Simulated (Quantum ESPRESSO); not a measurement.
Quantum ESPRESSO is run on a sheet of Sn (4 atoms in the cell), and the run fails. The aim is a zone-centre phonon calculation with DFT, LDA (PZ), plane waves, GBRV 1.5 ultrasoft (LDA) pseudopotentials.

The self-consistent step had converged with these keywords: prefix = Sn; ecutwfc = 40 Ry; ecutrho = 200 Ry; occupations = smearing; smearing = marzari-vanderbilt; degauss = 0.0099958 Ry; potentials = {Sn: sn_lda_v1.4.uspp.F.UPF}; K_POINTS = automatic 5 7 1 0 0 0; conv_thr = 1e-11 Ry; mixing_beta = 0.2. The next shown step is ph.x.

The input file:

```fortran
phonons at the zone centre
&INPUTPH
    prefix = 'Sn'
    outdir = './tmp'
    tr2_ph = 1.0d-14
    fildyn = 'dyn.G'
    epsil = .true.
/
0.0 0.0 0.0
```

The program printed (abridged):

```
     Reading xml data from directory:

     ./tmp/Sn.save/

     G-vector sticks info
     --------------------
     sticks:   dense  smooth     PW     G-vecs:    dense   smooth      PW
     Sum        1161     919    269               108929    77855   11931

     negative rho (up, down):  5.602E-05 0.000E+00
     Reading collected, re-writing distributed wavefunctions in ./tmp/

 %%%%%%%%%%%%%%%%%%%%%%%%%%%%%%%%%%%%%%%%%%%%%%%%%%%%%%%%%%%%%%%%%%%%%%%%%%%%%%
     Error in routine phq_readin (1):
     no elec. field with metals
 %%%%%%%%%%%%%%%%%%%%%%%%%%%%%%%%%%%%%%%%%%%%%%%%%%%%%%%%%%%%%%%%%%%%%%%%%%%%%%

     stopping ...
```

Q: From the messages shown, name the fault and mend the input.

A: The fault is the dielectric response asked with smeared occupations. The response to a homogeneous field is defined for insulators with fixed occupations. To fix it, drop the request, or use fixed occupations in an insulator. The program stopped in the step ph.x before computing anything there.

On the sound input: the starting cell was generated: these elements placed on a structure prototype, without a prior relaxation; it need not be a known phase or ordering of this composition. Its atoms were displaced at random. Forces in this geometry exceed 1 eV/Å.
